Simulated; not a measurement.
# Phonons of FeMo2 in the C11b ordering, part 2 of 3

The plan: relax FeMo2 in the C11b ordering, check its phonons, and, if the lattice is stable, compute its Eliashberg function and ρ(T).

DFT PBEsol, scalar-relativistic, plane waves, PAW.

So far. Step 2 (Relaxation): The largest force is now 0.0037 eV/Å and the largest stress component 0.0060 GPa. The relaxed cell has a = 3.081, c = 8.851 Å (conventional setting).

The structure was built from a prototype and need not be the compound's stable phase.

## 3. Tight relaxation

Residual forces and stress shift phonon frequencies, so the cell is relaxed again, with tight thresholds and the mesh and smearing of this input.

The input, input.yaml:

```yaml
crystal:
  lattice:
    - [3.0810473695, 0.0, 0.0]
    - [0.0, 3.0810473695, 0.0]
    - [1.5405236847, 1.5405236847, 4.4252927329]
  atoms:
    - { symbol: Fe, position: [0.0, 0.0, 0.0], spin: 2.26 }
    - { symbol: Mo, position: [0.6644175072, 0.6644175072, 0.6711649856] }
    - { symbol: Mo, position: [0.3355824928, 0.3355824928, 0.3288350144] }
kpoints:
  mp_grid: { grid: [10, 10, 10] }
hamiltonian:
  xc: pbesol
scf:
  occupations: { method: gaussian, width: 0.15 }
output:
  forces: true
  stress: true
  eigenvalues: true
  populations: true
  write_density: true
  write_potential: true
  elf: true
  volumetric_format: npy
magnetization:
  spin_polarized: true
relax:
  adjacent_minimum: "off"
  f_tol: 0.001
  max_steps: 60
  cell: { stress_tol: 0.01 }
```

Started as:

```sh
$ dft run input.yaml --threads 4 --pin off --max-ram 8192MiB --backend cpu --events-out ev --progress --plain --runs-dir out
```

Numbers of over 12 decimals in the logs are rounded to 6 here.

Log:

```text
[the first part of the log is left out]
  E_closure    = -0.000000  (closes the sum)
  Σ components = -14243.229103   (vs F -14243.229103, Δ=0.00e0)
--- Forces (eV/Å), atoms counted from 1 ---
  atom   1  Fe    -0.00000000     0.00000000     0.00000000
  atom   2  Mo     0.00000000     0.00000000    -0.00031319
  atom   3  Mo    -0.00000000    -0.00000000     0.00031319
  max |Σ_I F_I| component: 8.67e-19 eV/Å
--- Stress (GPa, compression-positive) ---
        0.002832      -0.000000       0.000000
       -0.000000       0.002832      -0.000000
        0.000000      -0.000000       0.002287
  P = ⅓ Tr σ = 0.0027 GPa (0.027 kbar)
--- Band table (eV; the first three rows and the last of 204) ---
[...]
--- Relaxed structure (3 steps of the walk, 3 accepted, 1 SCFs on fresh bases) ---
[...]
cell:  # Å, volume = 42.0130 Å³
    - [3.082040, 0, 1.7411547582717405e-11]
    - [0, 3.082040, 1.7411547426048518e-11]
    - [1.541020, 1.541020, 4.422900]
  atoms:
    - { symbol: Fe, position: [0, 0, 0] }
    - { symbol: Mo, position: [0.664401, 0.664401, 0.671198] }
    - { symbol: Mo, position: [0.335599, 0.335599, 0.328802] }
--- Löwdin populations: 3 sites ---
  site symbol       q [e]    m [muB]
     0     Fe     15.5948     2.0615
     1     Mo     14.0423     0.0426
     2     Mo     14.0423     0.0426
  spilling = 0.007285 (of n_electrons = 44.000000)
```

The job ended after 15 s (4 threads of Arm Neoverse V2, shared host; peak memory 0.5 GiB).

Little changed from the start: no atom moved by 0.005 Å and no cell edge by 0.1 %.

Numbers from this step:

- magnetization: 2.121 μB
- absolute magnetization: 2.303 μB
- site moments: 2.054, 0.04471, 0.04471 μB
- pressure: 0.002650 GPa

Spin density in the ac plane of the conventional cell at fractional y = 0.000, with atoms of Fe and Mo within 0.2 Å of it.

Ten even steps from '_' (0.0 e/Å³) to '@' (4.3 e/Å³), each cell a mean:
```
##==::________________..::++
....______________________..
____________________________
____________________________
____________________________
____________________________
____________________________
____________________________
____________________________
____________________________
____________________________
____________________________
____________________________
____________________________
____________________________
____________________________
____________________________
____________________________
____________________________
____________________________
____________________________
____________________________
--::____________________..::
@@**--..______________..==##
```
Columns run along a (3.1 Å), rows up along c (8.8 Å), edges of the conventional cell, whose origin can differ from the input's. Atoms in or near the plane, at fractional coordinates: Fe at (0.00, 0.00), Mo at (0.00, 0.34), Mo at (0.00, 0.66).

Valence density in the ac plane of the conventional cell at fractional y = 0.000, with atoms of Fe and Mo within 0.2 Å of it. It is the smooth field of the valence electrons, not physical close to the nuclei.

Ten steps, logarithmic in the rise over the least value, from '_' (0 e/Å³) to '@' (29 e/Å³), each cell a mean:
```
@@%%**--..__________..==##%%
++++--..______________::==++
....______________________..
____________________________
____________________________
----::..____________....::--
**++==--..________..::--++++
******==::________..--++****
****++==::________..::==****
++++==::..__________..--==++
::::..________________....::
____________________________
____________________________
----::..______________..::--
****++--..__________::==++**
******==::________..--++****
****++==::________..::==****
++==--::..__________..--====
......________________......
____________________________
____________________________
--::..________________..::::
##**++::..__________..--++##
@@@@##==..__________::++##@@
```
Columns run along a (3.1 Å), rows up along c (8.8 Å), edges of the conventional cell, whose origin can differ from the input's. Atoms in or near the plane, at fractional coordinates: Fe at (0.00, 0.00), Mo at (0.00, 0.34), Mo at (0.00, 0.66).

Electrostatic potential energy in the ac plane of the conventional cell at fractional y = 0.000, with atoms of Fe and Mo within 0.2 Å of it. With pseudopotentials it is smooth inside the atoms' cores, unlike the true potential.

Values in eV, 24 rows by 14 columns, each cell a mean:
```
-37 -33 -23  -6  11  20  22  22  22  18   7 -11 -27 -35
-16 -12  -1  10  18  21  22  22  22  20  16   7  -5 -13
 13  15  17  20  21  21  21  21  21  21  21  19  16  14
 21  21  21  22  22  21  21  21  21  21  22  22  21  21
 16  17  19  20  21  21  21  21  21  21  21  20  18  17
 -7  -4   4  12  17  20  21  22  21  19  16  10   1  -5
-46 -40 -25  -7   9  17  20  21  20  15   5 -12 -31 -42
-60 -59 -46 -23  -1  14  19  21  19  11  -6 -30 -52 -59
-59 -56 -41 -20   2  15  20  21  19  12  -4 -26 -48 -57
-33 -28 -15   0  12  19  21  22  21  17   9  -4 -20 -30
  3   6  11  16  19  21  22  22  22  21  18  15   9   5
 18  18  20  21  22  22  22  22  22  22  22  21  19  18
 14  15  18  20  21  22  22  22  22  22  21  19  17  15
-12  -8   1  10  17  20  22  22  22  19  15   8  -2  -9
-49 -44 -28  -9   7  17  20  21  20  15   3 -15 -34 -46
-60 -59 -47 -24  -1  14  19  20  18  10  -7 -31 -53 -60
-58 -54 -39 -18   3  16  20  21  19  12  -3 -24 -46 -56
-29 -24 -11   3  13  19  21  21  21  17  11  -1 -16 -26
  7   9  13  17  19  21  21  21  21  20  19  16  11   8
 20  20  21  21  21  21  21  21  21  21  21  21  21  20
 20  20  21  21  22  21  21  21  21  21  22  21  20  20
  2   5  11  17  20  21  22  22  22  21  19  16   9   4
-28 -24 -13   3  15  20  22  22  22  19  12  -2 -17 -25
-40 -37 -27 -10   9  19  22  22  22  17   4 -16 -31 -38
```
Columns run along a (3.1 Å; values clipped at the 3rd and 97th percentile), rows up along c (8.8 Å), edges of the conventional cell, whose origin can differ from the input's. Atoms in or near the plane, at fractional coordinates: Fe at (0.00, 0.00), Mo at (0.00, 0.34), Mo at (0.00, 0.66).

The largest force is now 3.1e-4 eV/Å and the largest stress component 0.0028 GPa, small enough for phonons.

## 4. Lattice stability: q 2×2×2, k 6×6×6

Couplings are defined for a stable lattice alone, so phonons come first.

The input, input.yaml:

```yaml
crystal:
  lattice:
    - [3.082039735, 0.0, 0.0]
    - [0.0, 3.082039735, 0.0]
    - [1.5410198675, 1.5410198675, 4.4228997943]
  atoms:
    - { symbol: Fe, position: [0.0, 0.0, 0.0], spin: 2.26 }
    - { symbol: Mo, position: [0.6644011377, 0.6644011377, 0.6711977245] }
    - { symbol: Mo, position: [0.3355988623, 0.3355988623, 0.3288022755] }
kpoints:
  mp_grid: { grid: [6, 6, 6] }
hamiltonian:
  xc: pbesol
scf:
  occupations: { method: gaussian, width: 0.15 }
output:
  eigenvalues: true
  populations: true
magnetization:
  spin_polarized: true
phonons:
  method: dfpt
  qmesh: [2, 2, 2]
  temperatures: { t_max: 1000, t_step: 50 }
  qpath:
    path:
      - [[0.0, 0.0, 0.0], [0.5, 0.5, 0.5], [0.5, 0.5, 0.75], [0.5, 0.0, 0.5], [0.0, 0.0, 0.0], [0.0, 0.0, 0.5], [0.43930229, 0.0, 0.71965115]]
      - [[0.56069771, 0.0, 0.28034885], [0.0, 0.0, 0.0]]
      - [[0.5, 0.5, 0.5], [0.56069771, 0.43930229, 0.5]]
      - [[0.43930229, 0.43930229, 0.93930229], [0.0, 0.0, 0.5]]
    npoints: 10
```

Log:

```text
Warning: phonons: the dynamical matrix that this run interpolates holds no multipole term above the dipole-dipole one, and a site of this crystal is no centre of inversion, so its interpolated transverse optical and acoustic branches and sound speeds can stay off near Gamma, and the density of states and the thermodynamics with them. What a run solves at a wave vector of phonons.qpoints, Gamma apart, where the deck admits one, is free of this, and under fd what a larger phonons.supercell samples
[...]
Crystal: 3 atoms, lattice volume = 42.013 Å³
Basis set: ecut = 420 eV, 827 PW (Γ), exchange–correlation on 72×72×72 points (8 copies of the dense FFT grid, shifted against one another)
Bands: 28, of which v1, the nominal top of the filled ones, is band 22 counted from 1 (21 counted from 0)
Symmetry: 16 space group operations
[...]
k-points: 30 of 216
[...]
Starting moments: Σ|m| = 2.26 μB on 1 of 3 sites
[...]
SCF 1 converged in 12 iterations: F = -14243.218109 eV  dr2 = 7.98e-8
[...]
a single point of the input's cell can leave the moments in the input for a lower state (scf.lower_state_search): this run first made a single point of its cell. This run's own SCFs start from the density of the state that the single point found, with the moments in the input. The single point stayed on the moments in the input.
[...]
Stability of the state it starts from, as read at its close in the collinear treatment: not read negative (Ritz values of 1 − χ₀K, real part plus size of imaginary part, from 0.63 to 0.81, by its mixing steps under the symmetry group of the SCF that read it); its run was given moments
[...]
SCF iter   8: F=-14243.218109 eV  HF=-14243.218109 eV  |F-HF|=0.00e0  |Δ(HF+E_count)|=  1.82e-12  Δρ=3.87e-8 (↑2.35e-8 ↓3.87e-8)  dr2=1.86e-12  dr2_m=2.46e-14  M=2.163 μB ∫|m|=2.338 μB  ethr=1.00e-12  ⟨swp⟩=3.1  Hψ=5559  notcnv=0
SCF 2 converged in 8 iterations: F = -14243.218109 eV  dr2 = 1.86e-12
[...]
SCF iter   1: F=—  HF=-14243.218109 eV  |F-HF|=—  |Δ(HF+E_count)|=         —  Δρ=1.18e-6 (↑1.18e-6 ↓1.16e-6)  dr2=1.96e-9  dr2_m=5.04e-12  M=2.163 μB ∫|m|=2.338 μB  β_m=0.30  ethr=9.09e-8  ⟨swp⟩=3.0  Hψ=10546  notcnv=0
eigensolver tolerance schedule: the retry pair's looser diagonalisation over-reported the residual by 20443.64 of it (diagonalisation noise at 1.50 of the residual, at the tolerance the schedule requests for it); recorded, not acted on — ethr = c·dr2/N_el stays at c = 1.0e-1
[...]
SCF iter   2: F=—  HF=-14243.218109 eV  |F-HF|=—  |Δ(HF+E_count)|=   6.70e-7  Δρ=2.72e-6 (↑1.88e-6 ↓2.72e-6)  dr2=9.33e-9  dr2_m=7.73e-11  M=2.163 μB ∫|m|=2.338 μB  β_m=0.30  ethr=4.45e-12  ⟨swp⟩=3.0  Hψ=3881  notcnv=0
[...]
SCF iter   8: F=-14243.218109 eV  HF=-14243.218109 eV  |F-HF|=7.28e-12  |Δ(HF+E_count)|=  3.64e-12  Δρ=7.98e-8 (↑7.98e-8 ↓7.98e-8)  dr2=9.23e-12  dr2_m=2.34e-14  M=2.163 μB ∫|m|=2.338 μB  ethr=1.00e-12  ⟨swp⟩=1.0  Hψ=3600  notcnv=0
SCF 3 converged in 8 iterations: F = -14243.218109 eV  dr2 = 9.23e-12
phonons: the bands overlap, so this run is a metal and interpolates without the dipole-dipole term. If the crystal is really an insulator or semiconductor, its LO-TO splitting is missing
NSCF: frozen V_eff on 30 k-points
[...]
DFPT response loops at q = (0, 0, 0) (fractional): preconditioner auto → Kerker (q_TF=auto, 2.749 Å⁻¹) (partly filled bands, converged f_vac=0.000); β = 1.00, the filter's whole step (`scf.mixing.beta` (0.30) is not read by the response loops under this deck's `scf.mixing.preconditioner`; to damp them name `kerker` or `kerker_dos`, under which they read `scf.mixing.beta`, and type it under 1.00, their step now; both keys bind the ground state too); Broyden in place of MSR1
[...]
SCF converged after 8 iterations
Magnetization: 2.1632 μB (23.0816 up, 20.9184 down)
Absolute magnetization: 2.3387 μB (∫|ρ↑−ρ↓|, with the PAW one-centre terms)
[...]
Per-site moments (μB) at R_I (Å): [(2.071902, 1.080746), (0.054086, 1.080746), (0.054086, 1.080746)]
Free energy (F): -14243.218109 eV
[...]
Internal energy: -14243.175467 eV  (E = F + TS)
E sigma→0 (E₀):  -14243.196788 eV
Entropy (-TS):   -0.042642 eV (-14.214 meV/atom)
Fermi energy:    20.574065 eV
[...]
--- Band table (eV; the first three rows and the last of 60) ---
  k-point 0 ↑: bands = [... 18 lower, 18.4328, 18.4328, 20.4559, 20.4559, 20.6759, 21.1896, 21.2158, 21.2158, ... 2 higher]
  k-point 1 ↑: bands = [... 18 lower, 18.3910, 18.3910, 19.9403, 19.9403, 20.5893, 21.0135, 21.0910, 21.9990, ... 2 higher]
  k-point 2 ↑: bands = [... 18 lower, 18.3090, 18.4072, 19.4723, 19.4723, 20.4003, 20.6411, 20.6782, 23.1275, ... 2 higher]
  k-point 29 ↓: bands = [... 18 lower, 18.5139, 20.0631, 21.1072, 21.4708, 21.5930, 22.0438, 23.4179, 23.5146, ... 2 higher]
--- Phonons (Γ-DFPT): 4 representative perturbations + reference (Σ response iterations 12) ---
  ASR residual: 6.590e-5 → 0.000e0 eV/Å²; symmetrization residual: 5.910e-6 eV/Å²
  ASR residual per site (eV/Å²): 6.59e-5 4.61e-6 4.61e-6
  Γ frequencies (cm⁻¹): 0.00 0.00 0.00 98.82 98.82 164.45 164.45 201.35 225.73
--- Phonons (arbitrary-q DFPT): 4 irreducible q on the 2×2×2 mesh ---
  q = [0.0000, 0.0000, 0.0000] (star 1, of the zone-centre solve; hermiticity 1.29e-6, symmetrization 1.58e-12): -0.00 0.00 0.00 98.82 98.82 164.45 164.45 201.35 225.73
  q = [0.0000, 0.0000, -0.5000] (star 1, 4 solved perturbations in 152 linear systems a pass and spin channel, the states on 46 of 216 k-point pairs; hermiticity 2.71e-7, symmetrization 2.21e-12): -118.09 -118.09 95.62 95.62 134.18 137.70 137.70 173.22 217.02
  q = [0.0000, -0.5000, 0.0000] (star 4, 6 solved perturbations on 68 of 216 k-point pairs; hermiticity 1.08e-6, symmetrization 6.53e-14): 81.13 117.88 132.65 133.92 147.05 153.34 217.34 221.02 251.07
[...]
sum rule: each row above includes the acoustic sum rule's correction from the zone centre's row sums; it moved no ω² by more than (0.57 cm⁻¹)²
  mesh force constants: q→R imaginary residual 1.97e-17; ASR residual 6.590e-5 → 0.000e0 eV/Å²; symmetrization residual 7.994e-15 eV/Å²
  interpolated dispersion: 94 rows × 9 modes
  density of states and harmonic sums: on the 22×22×14 q-mesh, interpolated from the force constants of a 2×2×2 supercell (no non-analytic term)
  largest difference from the sums on the solved wave vectors: F 9.13e-2 eV, S 1.33e-4 and C_V 4.18e-5 eV/K
  zero-point energy: 0.087086 eV/cell   skipped modes (ω ≤ 0): 279, of them read as no rigid motion or as one in doubt: 276 (1.446e-1 modes/cell left out, lowest -118.09 cm⁻¹)   left out of the sums: 1.61e-2 of the cell's modes: C_V's classical limit lies that fraction below 3 k_B per atom; for a crystal, a wire or a layer, F and S can be off by more, and a phonons.interpolated_qmesh denser along its periods is the remedy for the sampling
--- Löwdin populations: 3 sites ---
  site symbol       q [e]    m [muB]
     0     Fe     15.5932     2.0782
     1     Mo     14.0432     0.0520
     2     Mo     14.0432     0.0520
  spilling = 0.007283 (of n_electrons = 44.000000)
```

Run time: 70 s. Hardware: 4 threads; peak memory 0.9 GiB.

Numbers from this step:

- magnetization: 2.163 μB
- absolute magnetization: 2.339 μB
- site moments: 2.072, 0.05409, 0.05409 μB
- share of imaginary modes in the plain interpolation between solved wavevectors: 0.0165
- highest frequency, solved or plainly interpolated: 251.1 cm⁻¹

Solved on the 2×2×2 mesh alone; all other wavevectors are interpolated. The phonon branches at the labelled points (cm⁻¹):

```
     point  branch 1  branch 2  branch 3  branch 4  branch 5  branch 6  branch 7  branch 8  branch 9
         Γ         0         0         0        99        99       164       164       201       226
   halfway       103       118       120       130       169       188       192       212       225
         X       110       132       160       164       183       204       209       211       241
   halfway       116       138       146       173       176       199       210       222       239
         P       129       129       151       158       188       188       213       232       232
   halfway       121       125       147       154       158       167       218       223       238
         N        81       118       133       134       147       153       217       221       251
   halfway        83        88       104       135       143       154       158       208       237
         Γ         0         0         0        99        99       164       164       201       226
   halfway       -79       -79        88        88       108       155       155       165       233
         M      -118      -118        96        96       134       138       138       173       217
   halfway       -56        68        90       129       139       142       145       197       223
         S        84       112       118       138       150       154       206       224       246
jump to S0        84       112       118       138       150       154       206       224       246
   halfway        90        90       114       139       147       155       167       223       234
         Γ         0         0         0        99        99       164       164       201       226
 jump to X       110       132       160       164       183       204       209       211       241
   halfway       111       132       160       163       182       201       210       214       241
         R       113       133       159       162       177       194       211       218       239
 jump to G       113       133       159       162       177       194       211       218       239
   halfway        88       114       123       132       133       145       178       201       223
         M      -118      -118        96        96       134       138       138       173       217
```

The phonon branches as a text plot (rows in cm⁻¹; labels by their first letter):

```
    243 |        ****    ********             *****    **
    228 |********   ****** ***   *******    ** ********  *****
    213 | *************  ********       **** ****  *** *****  ***
    197 |*   **** * *         *  ****      ** *  *    ***  ***
    182 |   ***  ******        *     *   **       *    ***  * ***
    166 |*****   **** *****      ****** *    *      ******   *
    151 | * *   ** * *************    **    *********   ********
    136 |  ************  ********      *************   ****** ***
    120 | *  ****   *  ********* *         *   **** *   *******
    105 |*****   ***      *   *** *** *  **  **   * ****      ***
     90 | ***              *  *****  *****************      *
     74 |  *                **       *             ***       *
     59 | *                      **          *      *
     43 |**                       *                  **      *
     28 |*                         **       *         *
     13 |                          *                  *
     -3 |
    -18 |                           *      *
    -33 |                                                     *
    -49 |                            *
    -64 |                                                     *
    -80 |                             *   **                   *
    -95 |                                 *                    *
   -110 |                              ***                      *
         Γ        X  P      N      Γ    M     S|S     ΓR|G      M
```

Lowest modes at the softest wavevector of the mesh. The modes at q = (0.000, 0.000, 0.500) (shares of kinetic energy by element, %) (negative means imaginary):

```
mode  frequency (cm⁻¹)  Fe %  Mo %
   1            -118.1     0   100
   2            -118.1     0   100
   3              95.6     0   100
   4              95.6     0   100
   5             134.2    42    58
   6             137.7   100     0
```

Displacements in mode 1 (-118.1 cm⁻¹), the largest set to 1, in the home cell:
```
Fe1 -0.07  0.07  0.00
Mo2  0.99 -1.00  0.00
Mo3 -0.99  1.00  0.00
```

Displacements in mode 4 (95.6 cm⁻¹), the largest set to 1, in the home cell (x, y, z of the real part, then of the imaginary part):
```
Fe1  0.00  0.00  0.00  0.00  0.00  0.00
Mo2 -0.23 -1.00  0.00  0.06 -0.01  0.00
Mo3 -0.23 -1.00  0.00  0.06 -0.01  0.00
```

Among the solved wavevectors the lowest mode, translations apart, is -118 cm⁻¹, imaginary.

[end of part 2 of 3]

[Logs are printed without paths, hosts, clocks, repeated set-up lines and the standing remarks that a program may print on its own settings, such as how far it seeks lower states.]

[Hosts, paths, dates, database ids (printed as entryN), source tags and the programs' standing remarks are cut or masked in the printed files.]
